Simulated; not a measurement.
**How a calculation on Sr2C (P1, 6 atoms in the cell) responds to its settings**

```
CELL_PARAMETERS angstrom
      5.94221     0.00000     0.00000
      0.00000     5.94221     0.00000
      0.00000     0.00000     5.94221
ATOMIC_POSITIONS crystal
  Sr 0.74398 0.75308 0.75121
  Sr 0.75206 0.24608 0.25284
  Sr 0.24625 0.74975 0.25071
  Sr 0.25355 0.25660 0.74067
  C  0.99481 0.00005 0.99714
  C  0.50934 0.49445 0.50742
```

Base run A: PBE run with an electronic-structure code, self-consistent single point.

Its settings: kpoints.mp_grid.grid = 5 5 5; hamiltonian.xc = pbe; hamiltonian.pseudopotentials = {kind: paw} (the program's default PAW files); scf.occupations.method = gaussian; scf.occupations.width = 0.1 eV.

The starting cell was generated: these elements placed on a structure prototype, without a prior relaxation; it need not be a known phase or ordering of this composition. Its atoms were displaced at random. The program's pressure includes its estimate of the finite-basis (Pulay) stress.

ΔF is the free energy per atom less that of run A. 

```
run  scf.occupations.width, scf.occupations.method  ΔF (meV/atom)  pressure (GPa)  largest force (eV/Å)  TS (meV/atom)
---  ---------------------------------------------  -------------  --------------  --------------------  -------------
A                                 0.1 eV, gaussian           0.00            0.79                 0.550            7.3
B                                 0.2 eV, gaussian           -9.7            0.78                 0.548           23.9
C                                 0.3 eV, gaussian          -23.9            0.78                 0.546           50.0
D                             0.05 eV, fermi_dirac           -2.2            0.79                 0.549           10.9
E                              0.1 eV, fermi_dirac          -16.9            0.78                 0.547           37.4
F                       0.05 eV, methfessel_paxton            4.0            0.80                 0.550            0.1
G                        0.3 eV, methfessel_paxton           1.25            0.77                 0.551            2.0
H                                    0.05 eV, cold            3.8            0.80                 0.550            0.4
I                                     0.3 eV, cold            3.1            0.75                 0.552           -5.3
J                             default, tetrahedron            3.7            0.81                 0.551            0.2
```

Run H against A: The free energy goes up by 3.8 meV/atom, the pressure hardly changes (0.79 to 0.80 GPa) and the largest force stays at 0.550 eV/Å.

Run E against A: The free energy drops by 16.9 meV/atom, the pressure hardly changes (0.79 to 0.78 GPa) and the largest force hardly changes (0.550 to 0.547 eV/Å).

Run I against A: The free energy goes up by 3.1 meV/atom, the pressure hardly changes (0.79 to 0.75 GPa) and the largest force hardly changes (0.550 to 0.552 eV/Å).

Keys are those of the program.
